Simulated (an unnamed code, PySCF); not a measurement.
Isomers of C2H6N2O. All species are isolated molecules in the gas phase. One relaxed conformer stands for each flexible species; it need not be the lowest. Strings in code marks are SMILES.

Quantity: electronic energy of isomers of C2H6N2O relative to `NCNC=O`, in kJ/mol.

Level 1: B3LYP/3-21G // r2SCAN-D4/def2-TZVP (PySCF)
Level 2: PBE/6-31G* // r2SCAN-D4/def2-TZVP (PySCF)
Level 3: HF/STO-3G // r2SCAN-D4/def2-TZVP (PySCF)
Level 4: HF/cc-pVTZ // r2SCAN-D4/def2-TZVP (unnamed code)

```json
[
 {"species": "`[H]/N=C(\\O)NC` (C–N–C–O torsion -171°, N–C–O–H torsion -2°)", "level 1": "24.51", "level 2": "23.93", "level 3": "3.84", "level 4": "10.81"},
 {"species": "`[H]/N=C/OCN`", "level 1": "82.1", "level 2": "75.6", "level 3": "45.5", "level 4": "70.4"},
 {"species": "`[H]/N=C(\\N)OC`", "level 1": "23.47", "level 2": "28.74", "level 3": "-13.72", "level 4": "16.42"},
 {"species": "`N/C=N/CO` (C–N–C–O torsion 116°, N–C–O–H torsion 46°)", "level 1": "75.4", "level 2": "66.0", "level 3": "47.4", "level 4": "55.1"},
 {"species": "`NC/N=C/O`", "level 1": "75.4", "level 2": "56.8", "level 3": "18.20", "level 4": "52.3"},
 {"species": "`NC/N=C\\O`", "level 1": "43.6", "level 2": "43.2", "level 3": "14.10", "level 4": "66.4"},
 {"species": "`[H]/N=C(\\N)CO` (N–C–C–O torsion -159°, C–C–O–H torsion 72°)", "level 1": "57.0", "level 2": "59.9", "level 3": "49.6", "level 4": "41.40"},
 {"species": "`[H]/N=C/NCO`", "level 1": "56.1", "level 2": "52.2", "level 3": "37.76", "level 4": "46.9"},
 {"species": "`N/C=N\\CO` (C–N–C–O torsion -52°, N–C–O–H torsion -61°)", "level 1": "56.7", "level 2": "62.5", "level 3": "47.2", "level 4": "63.9"},
 {"species": "`C/N=C(\\N)O`", "level 1": "18.59", "level 2": "14.04", "level 3": "-11.03", "level 4": "6.42"},
 {"species": "`C/N=C(/N)O`", "level 1": "32.38", "level 2": "24.80", "level 3": "5.17", "level 4": "18.95"}
]
```
